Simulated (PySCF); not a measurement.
Gas-phase reaction: Al₂H₆ + 4 C₃H₆ (cyclic) → 2 Al + 3 C₄H₁₀ (isobutane)

Energies from PySCF, thermal terms from the rigid-rotor harmonic-oscillator model, ideal gas at 1 bar. † marks an energy on the PBE0/def2-TZVP geometry and frequencies; other levels use their own. MP2 freezes the core. 6-31G* has spherical d functions here. Open shells (unrestricted): Al (multiplicity 2); the rest are closed-shell singlets. Spin-orbit splitting is ignored; it lowers the true energy and changes the entropy of Al. B3LYP is the form with VWN-RPA correlation. Al₂H₆: computed as isolated molecules; such fragments, hydroxides, amides, oligomers or adducts are transient or little studied in the gas. MP2 isn't extrapolated to the basis-set limit.

```json
[
 {"level": "B3LYP/6-31G*", "ΔH°(298 K), kJ": "-112"},
 {"level": "BLYP/def2-TZVP†", "ΔH°(298 K), kJ": "-51"},
 {"level": "HF/def2-TZVP†", "ΔH°(298 K), kJ": "-145"},
 {"level": "MP2/def2-SVP†", "ΔH°(298 K), kJ": "(withheld)"},
 {"level": "MP2/def2-TZVPP†", "ΔH°(298 K), kJ": "(withheld)"},
 {"level": "PBE/def2-TZVP†", "ΔH°(298 K), kJ": "-29"},
 {"level": "PBE0/def2-SVP†", "ΔH°(298 K), kJ": "(withheld)"},
 {"level": "r2SCAN/def2-TZVP†", "ΔH°(298 K), kJ": "(withheld)"},
 {"level": "LDA/def2-TZVP†", "ΔH°(298 K), kJ": "-19"},
 {"level": "ωB97M-V/def2-TZVP†", "ΔH°(298 K), kJ": "-40"}
]
```

**Question.** Complete the blanks.

**Answer.** 
- MP2/def2-SVP†, ΔH°(298 K), kJ: -73
- MP2/def2-TZVPP†, ΔH°(298 K), kJ: -54
- PBE0/def2-SVP†, ΔH°(298 K), kJ: -43
- r2SCAN/def2-TZVP†, ΔH°(298 K), kJ: -21
